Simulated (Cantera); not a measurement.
Standard-state values (1 bar) from the NASA 1993 polynomials, evaluated with Cantera. Values are per mole of reaction as written; species without (g) are pure solids or liquids, kept so even where they would boil at 1 bar.

Problem. Between 300 and 975 K, where is each reaction favourable under standard conditions?
- 8 KF + 6 SO₃(g) = 4 K₂S + 2 SF₄(g) + 9 O₂(g)
- S + 2 K = K₂S
- O₃(g) + 6 K = 3 K₂O

Solution. 
- 8 KF + 6 SO₃(g) = 4 K₂S + 2 SF₄(g) + 9 O₂(g): ΔG° is 3641 kJ at 300 K and 3082 kJ at 975 K; it stays positive (K < 1). ΔH° is 3885 kJ and ΔS° 824 J/K at 975 K.
- S + 2 K = K₂S: ΔG° is -363 kJ at 300 K and -313 kJ at 975 K; it stays negative (K > 1). ΔH° is -388 kJ and ΔS° -77 J/K at 975 K.
- O₃(g) + 6 K = 3 K₂O: ΔG° is -1128 kJ at 300 K and -892 kJ at 975 K; it stays negative (K > 1). ΔH° is -1201 kJ and ΔS° -317 J/K at 975 K.
